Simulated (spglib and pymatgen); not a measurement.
## CdBr₂: one structure

An unreduced description of a crystal follows.

```yaml
crystal:
  lattice:
    - [4.01850, 2.32008, -13.22740]
    - [-4.01850, 2.32008, -13.22740]
    - [2.00925, 1.16004, 13.22740]
  atoms:
    - { symbol: Br, position: [0.81206, 0.82481, 0.00082] }
    - { symbol: Br, position: [0.39990, 0.82481, 0.82514] }
    - { symbol: Br, position: [0.23324, 0.82481, 0.15848] }
    - { symbol: Br, position: [0.89990, 0.32481, 0.82514] }
    - { symbol: Br, position: [0.47873, 0.32481, 0.66749] }
    - { symbol: Br, position: [0.73324, 0.32481, 0.15848] }
    - { symbol: Br, position: [0.97873, 0.82481, 0.66749] }
    - { symbol: Br, position: [0.31206, 0.32481, 0.00082] }
    - { symbol: Cd, position: [0.60598, 0.82481, 0.41298] }
    - { symbol: Cd, position: [0.10598, 0.82481, 0.41298] }
    - { symbol: Cd, position: [0.10598, 0.32481, 0.41298] }
    - { symbol: Cd, position: [0.60598, 0.32481, 0.41298] }
```

Question: What is the symmetry of this crystal? Give space group, standard cell and sites.

Answer: Trigonal, point group -3m, Pearson symbol hR6; the primitive cell holds 6 atoms. Sites, in one of the equivalent choices of origin:

Space group R-3m, hexagonal axes (No. 166); a = 4.0185 Å, b = 4.0185 Å, c = 39.6822 Å, α = 90.00°, β = 90.00°, γ = 120.00°

```json
[
 {"atom": "Cd", "site": "3a", "symmetry": "-3m", "x": "0.0000", "y": "0.0000", "z": "0.0000"},
 {"atom": "Cd", "site": "3b", "symmetry": "-3m", "x": "0.0000", "y": "0.0000", "z": "0.5000"},
 {"atom": "Br", "site": "6c", "symmetry": "3m", "x": "0.0000", "y": "0.0000", "z": "0.2061"},
 {"atom": "Br", "site": "6c", "symmetry": "3m", "x": "0.0000", "y": "0.0000", "z": "0.3727"}
]
```

The structure is the DFT-relaxed one (GGA, GGA+U or r2SCAN) of Materials Project entry mp-568722. (spglib and pymatgen; tolerance 0.01 Å.)
